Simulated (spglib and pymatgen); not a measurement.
**La$_{2}$Al$_{6}$CuAu in P4mm**

Space group P4mm (No. 99); a = 4.344 Å, b = 4.344 Å, c = 10.859 Å, α = 90.00°, β = 90.00°, γ = 90.00°

```
atom  site  symmetry       x       y       z
----  ----  --------  ------  ------  ------
La      1a       4mm  0.0000  0.0000  0.9972
La      1b       4mm  0.5000  0.5000  0.4899
Al      2c      2mm.  0.0000  0.5000  0.2440
Al      2c      2mm.  0.0000  0.5000  0.7551
Al      1a       4mm  0.0000  0.0000  0.3952
Al      1b       4mm  0.5000  0.5000  0.9072
Cu      1b       4mm  0.5000  0.5000  0.1307
Au      1a       4mm  0.0000  0.0000  0.6278
```

Task: List all atoms of the conventional cell.

Result: 10 atoms, in fractional coordinates:

```csv
atom,x,y,z
La,0.0000,0.0000,0.9972
La,0.5000,0.5000,0.4899
Al,0.0000,0.5000,0.2440
Al,0.5000,0.0000,0.2440
Al,0.0000,0.5000,0.7551
Al,0.5000,0.0000,0.7551
Al,0.0000,0.0000,0.3952
Al,0.5000,0.5000,0.9072
Cu,0.5000,0.5000,0.1307
Au,0.0000,0.0000,0.6278
```

Structure: Materials Project mp-1225915, relaxed with DFT. Worked out with spglib and pymatgen to 0.01 Å.
